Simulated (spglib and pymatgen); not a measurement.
```
CELL_PARAMETERS angstrom
      7.25322     0.00000     0.00000
     -3.62661     6.28147     0.00000
      0.00000     0.00000     3.85976
ATOMIC_POSITIONS crystal
  Tb 0.00000 0.40445 0.00000
  Tb 0.40445 0.00000 0.00000
  Tb 0.59555 0.59555 0.00000
  Zn 0.00000 0.75089 0.50000
  Zn 0.75089 0.00000 0.50000
  Zn 0.24911 0.24911 0.50000
  Pd 0.00000 0.00000 0.00000
  Pd 0.33333 0.66667 0.50000
  Pd 0.66667 0.33333 0.50000
```

### Question
Convert this structure to an XYZ file.

### Answer

```xyz
9
Lattice="7.2532 0.0000 0.0000 -3.6266 6.2815 0.0000 0.0000 0.0000 3.8598" Properties=species:S:1:pos:R:3 pbc="T T T"
Tb    -1.4668     2.5405     0.0000
Tb     2.9336     0.0000     0.0000
Tb     2.1598     3.7409     0.0000
Zn    -2.7232     4.7167     1.9299
Zn     5.4464     0.0000     1.9299
Zn     0.9034     1.5648     1.9299
Pd     0.0000     0.0000     0.0000
Pd     0.0000     4.1876     1.9299
Pd     3.6266     2.0938     1.9299
```

The structure is the DFT-relaxed one (GGA, GGA+U or r2SCAN) of Materials Project entry mp-1079386. (spglib and pymatgen; tolerance 0.01 Å.)
